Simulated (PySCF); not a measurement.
Gas-phase reaction: Zn + 2 HF = ZnH2 + 2 F

Computed with PySCF (xtb for GFN2) and rigid-rotor harmonic-oscillator thermochemistry at 1 bar. † marks an energy on the PBE0/def2-TZVP geometry and frequencies; other levels use their own. MP2 and CCSD(T) freeze the core. 6-31G* has spherical d functions here. Open shells (unrestricted): F (multiplicity 2); the rest are closed-shell singlets. GFN2 has no spin-polarisation term. Spin-orbit splitting is ignored; it lowers the true energy and changes the entropy of F. Zn: all electrons, no relativistic terms. ZnH2: computed as isolated molecules; such fragments, hydroxides, amides, oligomers or adducts are transient or little studied in the gas. MP2 isn't extrapolated to the basis-set limit. CCSD(T) isn't extrapolated to the basis-set limit.

```json
[
 {"level": "CCSD(T)/def2-SVP†", "ΔH°(298 K), kJ": "642"},
 {"level": "GFN2-xTB", "ΔH°(298 K), kJ": "(withheld)"},
 {"level": "HF/6-31G*", "ΔH°(298 K), kJ": "(withheld)"},
 {"level": "HF/def2-TZVP†", "ΔH°(298 K), kJ": "(withheld)"},
 {"level": "M06-2X/def2-TZVP†", "ΔH°(298 K), kJ": "715"},
 {"level": "MP2/def2-SVP†", "ΔH°(298 K), kJ": "673"},
 {"level": "MP2/def2-TZVPP†", "ΔH°(298 K), kJ": "743"},
 {"level": "PBE/def2-SVP", "ΔH°(298 K), kJ": "685"},
 {"level": "PBE0/def2-QZVP†", "ΔH°(298 K), kJ": "(withheld)"},
 {"level": "PBE0/def2-SVP†", "ΔH°(298 K), kJ": "647"}
]
```

Question: Complete the blanks.

Answer: 
- GFN2-xTB, ΔH°(298 K), kJ: 437
- HF/6-31G*, ΔH°(298 K), kJ: 377
- HF/def2-TZVP†, ΔH°(298 K), kJ: 454
- PBE0/def2-QZVP†, ΔH°(298 K), kJ: 692
